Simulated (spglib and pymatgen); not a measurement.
Film: TaS2, R-3m, hexagonal axes (No. 166), a = b = 3.3834 Å, c = 19.0542 Å, α = β = 90.00°, γ = 120.00°.

Substrate: SrTiO3, Pm-3m (No. 221), a = b = c = 3.9127 Å, α = β = γ = 90.00°; face (110).

**Question.** Find a small coincidence cell for low-index faces of TaS2 on SrTiO3 (110), and its misfit.

**Answer.** This is not unique; one that fits is lattice matching after Zur and McGill, cells up to 250 Å², about 3 % in length and 1 % in angle, strain as put on the film; geometry alone, chemistry at the interface ignored.

```tsv
film face	film meshes	substrate meshes	area (Å²)	side 1 (Å)	side 2 (Å)	angle (°)	strain 1 (%)	strain 2 (%)
(001)	20	9	194.9	11.74	16.60	90.0	+0.1	-1.9
(100)	2	6	129.9	6.78	19.17	90.0	+0.1	+0.6
(110)	none	–	–	–	–	–	–	–
(012)	none	–	–	–	–	–	–	–
```

SrTiO3: The structure is the DFT-relaxed one (GGA, GGA+U or r2SCAN) of Materials Project entry mp-5229.

Structure: Materials Project mp-555037, relaxed with DFT. By spglib and pymatgen, symprec 0.01 Å.
